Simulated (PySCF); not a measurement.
Gas-phase reaction: 2 SiH3 + C4H10 (isobutane) = 2 (CH3)2SiH2

Computed with PySCF (xtb for GFN2) and rigid-rotor harmonic-oscillator thermochemistry at 1 bar. † marks an energy on the PBE0/def2-TZVP geometry and frequencies; other levels use their own. MP2 and CCSD(T) freeze the core. 6-31G* has spherical d functions here. Open shells (unrestricted): SiH3 (multiplicity 2); the rest are closed-shell singlets. GFN2 has no spin-polarisation term. B3LYP is the form with VWN-RPA correlation. MP2 isn't extrapolated to the basis-set limit; its ΔH°(298 K) is -378.6 kJ in def2-SVP and -431.4 kJ in def2-TZVPP. CCSD(T) isn't extrapolated to the basis-set limit. The harmonic model lacks anharmonicity and excited electronic states, which grow with temperature; levels with a mode under 35 cm⁻¹ are left out. Internal rotation in C4H10 (isobutane), (CH3)2SiH2 is treated as a harmonic vibration of one conformer, which makes the entropy rough.

| level | ΔE electronic, kJ | ΔH°(298 K), kJ | ΔS°(298 K), J/K | ΔG°(2500 K), kJ |
|---|---|---|---|---|
| B3LYP/6-31G* | -400 | -386 | -131 | -102 |
| B3LYP/def2-TZVP† | -425 | -412 | -133 | -128 |
| BLYP/def2-TZVP† | -415 | -402 | -133 | -118 |
| CCSD(T)/def2-SVP† | -379 | -366 | -133 | -82 |
| GFN2-xTB | -270 | -258 | -126 | 17 |
| HF/6-31G* | -335 | -323 | -132 | -39 |
| HF/def2-TZVP† | -351 | -338 | -133 | -54 |
| MP2/def2-TZVPP† | -444 | -431 | -133 | -147 |
| PBE/def2-SVP | -403 | -389 | -131 | -108 |
| r2SCAN/def2-TZVP† | -428 | -415 | -133 | -131 |
| ωB97X-V/def2-TZVP† | -451 | -438 | -133 | -154 |
ΔH° is lowest at ωB97X-V/def2-TZVP† and highest at GFN2-xTB. No reference value is set beside these.
